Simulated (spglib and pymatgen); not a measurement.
# Ba(FeS$_{2}$)$_{2}$ in I4/m

Space group I4/m (No. 87); a = b = 7.6509 Å, c = 5.0859 Å, α = β = γ = 90.00°

```tsv
atom	site	symmetry	x	y	z
Ba	2a	4/m..	0.0000	0.0000	0.0000
Fe	4d	-4..	0.0000	0.5000	0.2500
S	8h	m..	0.1933	0.3860	0.0000
```

In the conventional cell, repeated periodically, the Fe atom at (0.0000, 0.5000, 0.2500) of the first cell is removed; no atom relaxes.

Which space group has the crystal after this change?

Tetragonal, point group -4 (order 4, from 8), Pearson symbol tP13. Sites in one of the equivalent settings:

Space group P-4 (No. 81); a = b = 7.6509 Å, c = 5.0859 Å, α = β = γ = 90.00°

```csv
atom,site,symmetry,x,y,z
Ba,2g,2..,0.0000,0.5000,0.2500
Fe,1d,-4..,0.5000,0.5000,0.5000
S,4h,1,0.3860,0.3067,0.2500
Fe,1a,-4..,0.0000,0.0000,0.0000
Fe,1b,-4..,0.0000,0.0000,0.5000
S,4h,1,0.1140,0.1933,0.7500
```

Coordinates from mp-27660 of the Materials Project (computed, not measured). Analysis: spglib and pymatgen, 0.01 Å.
